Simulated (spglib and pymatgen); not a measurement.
Tb$_{3}$Se$_{2}$NO: monoclinic, a = 15.6045 Å, b = 3.9390 Å, c = 9.7655 Å, α = 90.00°, β = 97.38°, γ = 90.00°.

Problem. Give the spacings of the planes (1 -1 3) and (321) and the angle between them.

Solution. d(1 -1 3) = 2.427 Å, d(321) = 1.793 Å, angle between normals 109.3°; both lie in the zone [-7 8 5].

Problem. Give the spacings of the planes (2 -2 1) and (-2 1 3) and the angle between them.

Solution. d(2 -2 1) = 1.861 Å, d(-2 1 3) = 2.448 Å, angle between normals 120.1°; both lie in the zone [-7 -8 -2].

Problem. Give the spacings of the planes (223) and (1 3 -2) and the angle between them.

Solution. d(223) = 1.621 Å, d(1 3 -2) = 1.266 Å, angle between normals 47.3°; both lie in the zone [-13 7 4].

Coordinates from mp-1104046 of the Materials Project (computed, not measured). Worked out with spglib and pymatgen to 0.01 Å.
